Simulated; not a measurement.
Cartesian coordinates (Å):
```xyz
10

C     -1.9228    -0.1786    -0.3430
Si    -0.6815     0.9906     0.1487
N      0.9056     0.7230     0.3418
C      1.6831    -0.4574     0.1773
H     -2.9689     0.0918    -0.4471
H     -1.6895    -1.2154    -0.5613
H     -1.1421     2.3656     0.4131
H      2.2043    -0.6873     1.1156
H      1.1352    -1.3578    -0.1338
H      2.4766    -0.2746    -0.5590
```
Charge 0, spin multiplicity 2.

All values below come from frozen-core CCSD(T)/def2-TZVPP // PBE0-D3(BJ)/def2-TZVP.

```json
{
  "HF energy": "-422.59858 Ha",
  "MP2 correlation energy": "-0.61979 Ha"
}
```

Estimate the CCSD correlation energy, the (T) correction, the total energy and the T1 diagnostic.


```yaml
CCSD correlation energy: -0.67669 Ha
"(T) correction": -0.02967 Ha
CCSD(T) total energy: -423.30493 Ha
T1 diagnostic: 0.037
```
